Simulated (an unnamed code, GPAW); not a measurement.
A GPAW input for a self-consistent single point of MgSiH2O4 (P1, 8 atoms in the cell) (DFT LDA (Perdew-Wang 92), plane waves, GPAW PAW datasets LDA (gpaw-data 1.0.1)):

```python
from ase import Atoms
from ase.units import GPa
from gpaw import GPAW, PW, FermiDirac

atoms = Atoms(['Mg', 'Si', 'H', 'H', 'O', 'O', 'O', 'O'],
              cell=[[4.197026, 0.000000, 0.000000],
                    [0.000000, 2.799203, 0.000000],
                    [-0.258384, 0.000000, 4.674971]],
              scaled_positions=[[0.494146, 0.485693, 0.507450],
                                [0.000670, 0.016227, 0.015338],
                                [0.000428, -0.006311, 0.500696],
                                [0.500680, 0.503683, -0.012461],
                                [0.812101, 0.015656, 0.674610],
                                [0.194336, -0.001549, 0.317487],
                                [0.740412, 0.486274, 0.116396],
                                [0.257225, 0.500327, 0.880485]],
              pbc=True)

calc = GPAW(mode=PW(950),
            xc='LDA',
            kpts={'size': (5, 8, 5), 'gamma': True},
            occupations=FermiDirac(0.0),
            nbands=-8,
            convergence={'bands': -6},
            symmetry={'symmorphic': False, 'tolerance': 0.0005},
            maxiter=100)

atoms.calc = calc

energy = atoms.get_potential_energy()
print('Energy (eV):', round(energy, 6))
forces = atoms.get_forces()
print('Forces (eV/Ang):')
print(forces.round(5))
stress = atoms.get_stress()
print('Stress (GPa, Voigt):', (stress / GPa).round(4))
```

Q: Translate this input to the unnamed code.

A: This is the input that was run; spellings and numerical settings could be chosen otherwise.

Input for the unnamed code:
```yaml
crystal:
  lattice:
    - [4.197026, 0.000000, 0.000000]
    - [0.000000, 2.799203, 0.000000]
    - [-0.258384, 0.000000, 4.674971]
  atoms:
    - { symbol: Mg, position_ang: [1.942827, 1.359553, 2.372314] }
    - { symbol: Si, position_ang: [-0.001151, 0.045423, 0.071705] }
    - { symbol: H, position_ang: [-0.127576, -0.017666, 2.340739] }
    - { symbol: H, position_ang: [2.104587, 1.409911, -0.058255] }
    - { symbol: O, position_ang: [3.234101, 0.043824, 3.153782] }
    - { symbol: O, position_ang: [0.733600, -0.004336, 1.484243] }
    - { symbol: O, position_ang: [3.077454, 1.361180, 0.544148] }
    - { symbol: O, position_ang: [0.852077, 1.400517, 4.116242] }
kpoints:
  mp_grid: { grid: [5, 8, 5] }
hamiltonian:
  xc: lda
  pseudopotentials: { paw: { folder: ./paw }, kind: paw }
scf:
  occupations: { method: fixed }
output:
  forces: true
  eigenvalues: true
  stress: true
```

Basis, cutoffs, solver keys and any potentials are the target program's own. This input uses DFT, LDA (PW92), plane waves, PAW files made with PBE. LDA parametrisations can differ slightly between programs.

The starting cell comes from a database of computed structures (which also holds hypothetical and non-ambient phases and stackings), without a prior relaxation at this level. Its atoms were displaced at random from the sites of space group no. 10. For this run, on top of that: lattice scaled by 0.98.
